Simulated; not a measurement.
A set of cells, compared by their Bader charge of Pt.

Cell A: K2PtH4 (P4₂/mnm), 14 atoms in the cell; this is a cell whose start was taken from, or built on, an entry of a structure database, and that this text hasn't matched to a measured one, k-point mesh 6×6×4 on the run's own vectors.
```xyz
14
Lattice="5.6552 0.0000 0.0000 0.0000 5.6552 0.0000 0.0000 0.0000 8.2290" Properties=species:S:1:pos:R:3 pbc="T T T"
Pt     0.0000     0.0000     0.0000
Pt     2.8276     2.8276     4.1145
H      1.1737     1.1737     0.0000
H      1.6540     4.0013     4.1145
H      4.4816     4.4816     0.0000
H      4.0013     1.6540     4.1145
H      0.0000     0.0000     1.6589
H      2.8276     2.8276     5.7734
H      2.8276     2.8276     2.4556
H      0.0000     0.0000     6.5701
K      0.0000     2.8276     2.0572
K      0.0000     2.8276     6.1717
K      2.8276     0.0000     2.0572
K      2.8276     0.0000     6.1717
```

Cell B: K2PtH6 (Fm-3m), 9 atoms in the cell; this is a cell whose start was taken from, or built on, an entry of a structure database, and that this text hasn't matched to a measured one, k-point mesh 8×8×8 on the run's own vectors.
```xyz
9
Lattice="0.0000 4.1118 4.1118 4.1118 0.0000 4.1118 4.1118 4.1118 0.0000" Properties=species:S:1:pos:R:3 pbc="T T T"
K      6.1677     6.1677     6.1677
K      2.0559     2.0559     2.0559
H      6.5717     4.1118     4.1118
H      1.6519     4.1118     4.1118
H      4.1118     6.5717     4.1118
H      4.1118     1.6519     4.1118
H      4.1118     4.1118     6.5717
H      4.1118     4.1118     1.6519
Pt     0.0000     0.0000     0.0000
```

All numbers come from an electronic-structure code, plane waves with PAW, the program's default PAW set, cutoff 420 eV, 500 eV for r2SCAN. The structures are at rest with PBE; other levels are single points on them. HSE06 runs on coarser k-point meshes. Neutral cells; Fermi-Dirac smearing of at most 0.05 eV in the solids, energies taken to zero width. The lattices are those relaxed with PBE, so at other levels the solids can be strained, which adds to the spread. The structures are the rest points that the relaxations reached, not proven lowest. The runs are scalar-relativistic, without spin-orbit coupling. A dispersion term ran beside these levels; it doesn't touch the electrons. Electrons of density maxima off the nuclei are shared among the atoms. Mean over the atoms, with the range where they differ; positive means electrons lost.

**Question.** What does HSE06 give for the Bader charge of Pt of each cell (e)?

**Answer.** 
```csv
system,HSE06
A,-0.26
B,0.05
```

With HSE06 the value of B exceeds that of A by 0.31 e.

**Question.** And at the other levels?

**Answer.** 
```tsv
cell	PBE	r2SCAN
A	-0.28	-0.26
B	0.04	0.08
```

With PBE the value of B exceeds that of A by 0.32 e. With r2SCAN the value of B exceeds that of A by 0.34 e.
